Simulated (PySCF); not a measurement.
Gas-phase reaction: 2 H₂BNH₂ + 3 CH₃NH₂ ⇌ HBNH + B(CH₃)₃ + 4 NH₃

Computed with PySCF and rigid-rotor harmonic-oscillator thermochemistry at 1 bar. † marks an energy on the PBE0/def2-TZVP geometry and frequencies; other levels use their own. MP2 and CCSD(T) freeze the core. 6-31G* has spherical d functions here. All species are closed-shell singlets. Methyl groups turn as free rotors in B(CH₃)₃. H₂BNH₂, HBNH: computed as isolated molecules; such fragments, hydroxides, amides, oligomers or adducts are transient or little studied in the gas. MP2 isn't extrapolated to the basis-set limit; its ΔH°(298 K) is 20.3 kJ in def2-SVP and -22.4 kJ in def2-TZVPP. CCSD(T) isn't extrapolated to the basis-set limit. The harmonic model lacks anharmonicity and excited electronic states, which grow with temperature; levels with a mode under 35 cm⁻¹ are left out. Internal rotation in CH₃NH₂ is treated as a harmonic vibration of one conformer, which makes the entropy rough.

```
level              ΔE electronic, kJ  ΔH°(298 K), kJ  ΔS°(298 K), J/K  ΔG°(2500 K), kJ
-----------------  -----------------  --------------  ---------------  ---------------
CCSD(T)/def2-SVP†                 57              35              120             -273
HF/6-31G*                         96              73              118             -230
M06-2X/def2-TZVP†                 40              18              120             -290
MP2/def2-SVP†                     43              20              120             -288
PBE0/def2-QZVP†                   26               4              120             -304
```
ΔH° is lowest at PBE0/def2-QZVP† and highest at HF/6-31G*. No reference value is set beside these.
